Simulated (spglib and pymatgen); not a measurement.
**Cs2TlHgBr6 in Fm-3m**

Space group Fm-3m (No. 225); a = b = c = 11.5385 Å, α = β = γ = 90.00°

| atom | site | symmetry | x | y | z |
|---|---|---|---|---|---|
| Cs | 8c | -43m | 0.2500 | 0.2500 | 0.2500 |
| Tl | 4a | m-3m | 0.0000 | 0.0000 | 0.0000 |
| Hg | 4b | m-3m | 0.5000 | 0.5000 | 0.5000 |
| Br | 24e | 4m.m | 0.0000 | 0.0000 | 0.2543 |

Q: Describe the stacking of atomic layers parallel to (001) and the surface mesh of an ideal cut.

A: Surface mesh 8.159 Å × 8.159 Å, angle 90.0°, area 66.57 Å². The stacking repeats (up to a lateral shift) every 5.769 Å. Layers (atoms within 0.1 Å grouped), per mesh:

```tsv
layer	height (Å)	atoms	formal charge	gap to next (Å)
1	0.00	Br4 Hg Tl	0	2.88
2	2.88	Br2 Cs2	0	2.88
```

With formal charges Cs +1, Tl +3, Hg +1, Br -1: every layer is neutral, Tasker type I (non-polar).

Coordinates from mp-1112900 of the Materials Project (computed, not measured). By spglib and pymatgen, symprec 0.01 Å.
